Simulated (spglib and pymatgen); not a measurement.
The cell below is in an arbitrary setting: basis, origin, orientation and order of atoms are not standard.

```yaml
crystal:
  lattice:
    - [-8.48332, -2.24070, -0.23485]
    - [-3.57385, -10.24486, -8.91715]
    - [1.53545, 7.92407, 12.40046]
  atoms:
    - { symbol: Ba, position: [0.54796, 0.19607, 0.82663] }
    - { symbol: Ba, position: [0.26816, 0.25567, 0.10643] }
    - { symbol: Ba, position: [0.81736, 0.92667, 0.05723] }
    - { symbol: Ba, position: [0.53756, 0.98627, 0.33703] }
    - { symbol: Ge, position: [0.84820, 0.19632, 0.52639] }
    - { symbol: Ge, position: [0.49467, 0.73571, 0.87992] }
    - { symbol: Ge, position: [0.59085, 0.44663, 0.28374] }
    - { symbol: Ge, position: [0.18757, 0.84991, 0.18702] }
    - { symbol: Ge, position: [0.23732, 0.98602, 0.63727] }
    - { symbol: Ge, position: [0.91614, 0.12838, 0.95845] }
    - { symbol: Ge, position: [0.89795, 0.33243, 0.97664] }
    - { symbol: Ge, position: [0.16938, 0.05396, 0.20521] }
    - { symbol: Li, position: [0.98990, 0.83116, 0.38469] }
    - { symbol: Li, position: [0.22136, 0.59970, 0.65323] }
    - { symbol: Li, position: [0.86416, 0.58264, 0.51043] }
    - { symbol: Li, position: [0.09562, 0.35118, 0.77897] }
```

### Question
Determine the space group and list the independent atoms.

### Answer
Orthorhombic, point group mmm, Pearson symbol oP16; the primitive cell holds 16 atoms. Sites, in one of the equivalent choices of origin:

Space group Pnma (No. 62); a = 7.4410 Å, b = 4.6556 Å, c = 11.9112 Å, α = 90.00°, β = 90.00°, γ = 90.00°

```tsv
atom	site	symmetry	x	y	z
Ba	4c	.m.	0.1347	0.2500	0.1399
Li	4c	.m.	0.1157	0.2500	0.4371
Ge	4c	.m.	0.0340	0.2500	0.6606
Ge	4c	.m.	0.2016	0.2500	0.8464
```

The structure is the DFT-relaxed one (GGA, GGA+U or r2SCAN) of Materials Project entry mp-13140. Analysis: spglib and pymatgen, 0.01 Å.
